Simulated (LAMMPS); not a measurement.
Size series of Ni (fcc), shape Mackay icosahedron: energies at 0 K of the shapes as cut and relaxed, without annealing.

Method: classical MD, pair style eam, the elements' _smf7.eam files (smf7), run in LAMMPS.

```
atoms  energy above bulk
-----  -----------------
55         0.697 eV/atom
147        0.504 eV/atom
309        0.395 eV/atom
561        0.325 eV/atom
923        0.277 eV/atom
2057       0.214 eV/atom
```

Caution (row 55): the potential energy dips on heating as the particle rearranges, so no melting point is read from it.
